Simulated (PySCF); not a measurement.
Gas-phase reaction: 2 GeH3Cl + H2 = Ge2H6 + 2 HCl

Computed with PySCF and rigid-rotor harmonic-oscillator thermochemistry at 1 bar. † marks an energy on the PBE0/def2-TZVP geometry and frequencies; other levels use their own. MP2 and CCSD(T) freeze the core. 6-31G* has spherical d functions here. All species are closed-shell singlets. B3LYP is the form with VWN-RPA correlation. Ge: all electrons, no relativistic terms. MP2 isn't extrapolated to the basis-set limit; its ΔH°(298 K) is 89.1 kJ in def2-SVP and 96.7 kJ in def2-TZVPP. CCSD(T) isn't extrapolated to the basis-set limit; its ΔH°(298 K) is 79.8 kJ in def2-SVP and 85.5 kJ in def2-TZVPP. The harmonic model lacks anharmonicity and excited electronic states, which grow with temperature; levels with a mode under 35 cm⁻¹ are left out. Internal rotation in Ge2H6 is treated as a harmonic vibration of one conformer, which makes the entropy rough.

ΔH° and ΔS° at 298 K: B3LYP/6-31G* 112 kJ, 15 J/K; CCSD(T)/def2-TZVPP† 85 kJ, 15 J/K; HF/6-31G* 120 kJ, 14 J/K; MP2/def2-SVP† 89 kJ, 15 J/K; r2SCAN/def2-TZVP† 99 kJ, 15 J/K.

With the heat capacities included, give log10 K (1 bar) at 500, 800, 1000, 1800, 2500 K from B3LYP/6-31G*, CCSD(T)/def2-TZVPP†, HF/6-31G*, MP2/def2-SVP†, r2SCAN/def2-TZVP†.


| T (K) | B3LYP/6-31G* | CCSD(T)/def2-TZVPP† | HF/6-31G* | MP2/def2-SVP† | r2SCAN/def2-TZVP† |
|---|---|---|---|---|---|
| 500 | -10.9 | -8.1 | -11.8 | -8.5 | -9.6 |
| 800 | -6.5 | -4.7 | -7.1 | -5.0 | -5.7 |
| 1000 | -5.0 | -3.6 | -5.5 | -3.8 | -4.3 |
| 1800 | -2.4 | -1.6 | -2.7 | -1.7 | -2.0 |
| 2500 | -1.4 | -0.9 | -1.7 | -1.0 | -1.2 |
